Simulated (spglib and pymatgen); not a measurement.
Simulated powder pattern, Fe Kα, λ = 1.93735 Å (kinematic, ideal powder, no thermal factors, no anomalous dispersion; the 14 strongest lines at most, above 1 %, up to 2θ = 90°):

```tsv
2θ (°)	I/Imax (%)
29.07	87
33.69	34
41.58	1.6
44.23	10
48.39	100
51.53	1.8
57.45	57
60.26	10
67.63	2.1
70.84	14
75.87	1.7
77.72	1.4
78.34	23
80.78	17
```

To which candidate does the pattern belong?
(A) Sc2Te3, P-1 (No. 2), a = 7.1890 Å, b = 7.1898 Å, c = 13.8479 Å, α = 94.93°, β = 94.99°, γ = 119.99°
(B) IrO2, Pa-3 (No. 205), a = b = c = 4.9034 Å, α = β = γ = 90.00°
(C) Sc11Ir4, Fm-3m (No. 225), a = b = c = 13.3705 Å, α = β = γ = 90.00°
(D) Sc3As2, Pnma (No. 62), a = 10.4364 Å, b = 3.8312 Å, c = 10.3387 Å, α = β = γ = 90.00°

C, Sc11Ir4, Fm-3m (No. 225), a = b = c = 13.3705 Å, α = β = γ = 90.00°

Other candidates: Sc2Te3, DFT-relaxed, Materials Project mp-685069; Sc3As2, DFT-relaxed, Materials Project mp-22575; IrO2, DFT-relaxed, Materials Project mp-1095353.

The structure is the DFT-relaxed one (GGA, GGA+U or r2SCAN) of Materials Project entry mp-12304. By spglib and pymatgen, symprec 0.01 Å.
